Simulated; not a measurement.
Computed results, one entry a study.

```json
{"subject": "CS2NF5 (P-1): excitons and absorption by GW and BSE", "lattice_ang": [[4.851, 0.0, 0.0], [-0.243, 7.403, 0.0], [-0.0929, -1.0366, 7.8775]], "atoms": [["C", 0.3705, 0.5113, 0.779], ["C", 0.6295, 0.4887, 0.221], ["S", 0.5069, 0.6743, 0.703], ["S", 0.4931, 0.3257, 0.297], ["S", 0.1123, 0.1913, 0.7728], ["S", 0.8877, 0.8087, 0.2272], ["N", 0.2695, 0.3914, 0.8545], ["N", 0.7305, 0.6086, 0.1455], ["F", 0.9499, 0.2825, 0.6277], ["F", 0.0501, 0.7175, 0.3723], ["F", 0.2661, 0.0908, 0.9118], ["F", 0.7339, 0.9092, 0.0882], ["F", 0.9605, 0.9996, 0.7012], ["F", 0.0395, 0.0004, 0.2988], ["F", 0.8602, 0.232, 0.8991], ["F", 0.1398, 0.768, 0.1009], ["F", 0.3582, 0.1401, 0.641], ["F", 0.6418, 0.8599, 0.359]], "method": "Bethe-Salpeter equation with static RPA screening on PBE, plane waves, PAW; PAW set soft_1 (and 1 further level or step)", "program": "unnamed code", "settings_of_one_run": "cutoff 420 eV, 4×2×2 k-mesh, PAW set soft 1, empty bands 459, screening cutoff 150 eV, screening godby needs, QP bands (v1, c1), BSE transition bands (v24, c10), BSE QP source scissors, BSE spin both, BSE broadening 0.15 eV, BSE e max 13 eV, BSE de 0.1 eV, BSE n excitons 12, BSE scissors 3.736 eV", "cost": "2 runs, 2.5 min in all on 1 × NVIDIA H100 80GB HBM3 (shared by 6 runs) with 2 threads of AMD EPYC 7R13 (Zen 3), shared host (the runs of this entry)", "notes": "Geometry: measured cell, ions relaxed with PBE. Averaged over the axes and within the window, the tallest peak of ε₂ lies at 8.7 eV without the electron-hole interaction and at 8.3 eV with it (not always the same feature), and its height goes from 5.1 to 1.8; the share of the area under ε₂ that lies below the direct gap goes from 3 % (broadening alone) to 14 %. One cell of this mesh carries a screened Coulomb term of about 1.15 eV (Madelung constant of a cube times e² over ε∞ and the supercell’s size, a rough estimate for this lattice), and the binding is 2.9 times that, so the term does not set it; only a second mesh can show it settled. The 4×2×2 mesh is coarse for this cell (its supercell is 15 Å along the shortest edge). The RPA ε∞ on it, from the PBE start, is 1.90, 1.96 and 2.81; such meshes misread the long-range screening, most where the gap is narrow.", "results": {"direct_gap_of_the_transition_levels": "6.666 eV", "lowest_singlet_exciton": "3.367 eV", "binding_of_the_lowest_state_below_the_direct_gap": "3.298 eV", "first_strong_exciton_over_a_fiftieth_of_the_strongest_listed": "4.443 eV", "lowest_triplet_exciton": "2.980 eV", "bse_settings": "4×2×2 mesh, bands v24 to c10, scissors 3.736 eV, screening to 150 eV, broadening 0.15 eV", "known_limits": "not at the basis limit; coarse k mesh"}}
```

[Paths, hosts, dates, memory and timing lines, banners, echoed tables and standing remarks are left out of the program output.]

[Logs are printed without paths, hosts, clocks, repeated set-up lines and the standing remarks that a program may print on its own settings, such as how far it seeks lower states.]

[Runs of the session that timed out or met a known fault of the program may be left out.]

[Cells called generated may have been cut or substituted from an entry of the Crystallography Open Database or the Materials Project.]

[Hosts, paths, dates, database ids (printed as entryN), source tags and the programs' standing remarks are cut or masked in the printed files.]
